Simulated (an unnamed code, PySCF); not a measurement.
Gas-phase reaction in SMILES: Cc1cccnc1 [3-methylpyridine] + 6 C (CH4) + N (NH3) -> 2 C=C (C2H4) [ethene] + C=N (CH3N) + 3 CC (C2H6) [ethane] + CN (CH5N) [methanamine]
Structures are relaxed separately at B3LYP-D3(BJ)/def2-TZVP in the unnamed code. Unstable Hartree-Fock reference: Cc1cccnc1.

Quantity: bond separation energy (enthalpy at 298 K, with B3LYP-D3(BJ) rigid-rotor harmonic-oscillator terms from PySCF), in eV. Cores are frozen in the correlated levels unless marked. Spin-orbit coupling is left out. Non-relativistic. CBS(X,Y): correlation extrapolated as X^-3; Hartree-Fock from the larger set. [CCSD(T)-MP2]/basis is that difference in the basis named.

RI-MP2/CBS(cc-pVTZ,cc-pVQZ)+[CCSD(T)-MP2]/cc-pVTZ (unnamed code) gives 3.13 eV.

Problem. Another calculation gave 3.14 eV. Which level was it?
A) LC-wPBE/def2-TZVPD (unnamed code)
B) r2SCANh/def2-TZVPD (unnamed code)
C) HSE06/def2-TZVPD (unnamed code)

Solution. A, LC-wPBE/def2-TZVPD (unnamed code). The others give 3.46 (r2SCANh), 3.29 (HSE06) eV.
